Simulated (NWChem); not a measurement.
```tsv
	SMILES	formula	geometry optimised at
A	[O]=[Ta]([OH])([OH])[Cl]	TaH2O3Cl	PBE0/def2-SVP
B	[SiH3]C1O[SiH2]O1	CH6O2Si2	PBE0/def2-SVP
C	C#C[SiH2]CF	C3H5FSi	PBE0/def2-SVP
D	Oc1ccco1	C4H4O2	PBE0/def2-SVP
```

Q: Rank by dipole moment, lowest first, as NWChem gives it at Hartree-Fock/def2-SVP; def2 core potentials past Kr. Flexible species stand in one conformer each, which need not be the lowest.

A: B (0.84 D), C (1.74 D), D (2.15 D), A (2.68 D)
